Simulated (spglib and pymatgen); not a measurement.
An unreduced description of a crystal follows.

```xyz
6
Lattice="4.1185 0.0000 9.4192 0.0000 4.1185 9.4192 -4.1185 0.0000 0.0000" Properties=species:S:1:pos:R:3 pbc="T T T"
I      1.8584     1.6061    12.9957
I     -0.2009     3.6653     9.7333
O     -0.2009     1.6061     6.6549
O      1.8584     3.6653    16.0741
Pr    -2.2601     1.6061     7.8314
Pr    -0.2009     3.6653    14.8976
```

Problem. Find the space group, the conventional cell and the occupied Wyckoff positions.

Solution. Tetragonal, point group 4/mmm, Pearson symbol tP6; the primitive cell holds 6 atoms. Sites, in one of the equivalent choices of origin:

Space group P4/nmm, origin choice 1 (No. 129); a = 4.1185 Å, b = 4.1185 Å, c = 9.4192 Å, α = 90.00°, β = 90.00°, γ = 90.00°

```
atom  site  symmetry       x       y       z
----  ----  --------  ------  ------  ------
Pr      2c       4mm  0.5000  0.0000  0.1249
I       2c       4mm  0.0000  0.5000  0.3268
O       2a      -4m2  0.0000  0.0000  0.0000
```

Structure: Materials Project mp-29254, relaxed with DFT. (spglib and pymatgen; tolerance 0.01 Å.)
